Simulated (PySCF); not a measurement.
Gas-phase reaction: N2 + 2 SiH2(NH2)2 + 2 NH2 ⇌ 2 Si(NH2)4

Computed with PySCF and rigid-rotor harmonic-oscillator thermochemistry at 1 bar. † marks an energy on the PBE0/def2-TZVP geometry and frequencies. CCSD(T) freezes the core. Open shells (unrestricted): NH2 (multiplicity 2); the rest are closed-shell singlets. B3LYP is the form with VWN-RPA correlation. SiH2(NH2)2, Si(NH2)4: computed as isolated molecules; such fragments, hydroxides, amides, oligomers or adducts are transient or little studied in the gas. CCSD(T) isn't extrapolated to the basis-set limit.

CCSD(T)/def2-SVP† gives ΔH°(298 K) = -671 kJ.

Question: What do LDA/def2-TZVP†, PBE/def2-TZVP†, B3LYP/def2-TZVP† give?

Answer: LDA/def2-TZVP†: -1024 kJ; PBE/def2-TZVP†: -788 kJ; B3LYP/def2-TZVP†: -740 kJ. For scale, ΔH°(298 K) is -671 kJ at this level, -818 kJ at ωB97M-V/def2-TZVP†, and runs from -1024 to -513 kJ over the 18 levels computed.
